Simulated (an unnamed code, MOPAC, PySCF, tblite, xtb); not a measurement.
Dissociation curve of BN, triplet.

Methods: GFN2-xTB, 300 K electronic temperature (tblite); FCI = full CI/cc-pVDZ, frozen core (unnamed code); CASSCF(8,8)/cc-pVDZ (unnamed code); MRCISD+Q = unnamed code with FIC MRCISD+Q on CASSCF(8,8)/cc-pVDZ, frozen core; NEVPT2 = SC NEVPT2 on CASSCF(8,8)/cc-pVDZ, frozen core run with the unnamed code; NEVPT4(SD) = FIC NEVPT4(SD) on CASSCF(8,8)/cc-pVDZ, frozen core (unnamed code); UKS-B3LYP = unrestricted B3LYP/cc-pVDZ run with the unnamed code; UKS-PBE = unnamed code with unrestricted PBE/cc-pVDZ; PM6, unrestricted, heats of formation (MOPAC); GFN1-xTB (xtb); UKS-B3LYP/6-31G* = unrestricted B3LYP/6-31G*, spherical d (PySCF); UKS-M06-2X/6-31G* = unrestricted M06-2X/6-31G*, spherical d (PySCF 2.14.0).

Minimum and curvature come from a quartic fit to the scan points round the minimum, the wavenumber from the most abundant isotopes. The energy at the longest distance isn't given for restricted levels, nor where a curve turns over.

| method | R at the minimum / Å | force constant / mdyn Å⁻¹ | E(1.60 Å) − E(min) / kJ/mol | harmonic wavenumber / cm⁻¹ |
|---|---|---|---|---|
| GFN2-xTB | 1.268 | 12.6 | 197.3 | 1870 |
| FCI | 1.350 | 7.77 | 86.5 | 1460 |
| CASSCF(8,8) | 1.343 | 8.30 | 98.4 | 1510 |
| MRCISD+Q | 1.349 | 7.75 | 87.0 | 1460 |
| NEVPT2 | 1.348 | 7.81 | 88.2 | 1470 |
| NEVPT4(SD) | 1.349 | 7.75 | 86.8 | 1460 |
| UKS-B3LYP | 1.327 | 8.70 | 111.5 | 1550 |
| UKS-PBE | 1.342 | 8.16 | 98.3 | 1500 |
| PM6 | 1.315 | 8.65 | 126.2 | 1540 |
| GFN1-xTB | 1.302 | 9.89 | 140.7 | 1650 |
| UKS-B3LYP/6-31G* | 1.325 | 8.89 | 115.0 | 1560 |
| UKS-M06-2X/6-31G* | 1.313 | 10.0 | 138.2 | 1660 |

The scan ran from 1.06 to 5.26 Å; beyond the distances shown full CI changes its symmetry label.
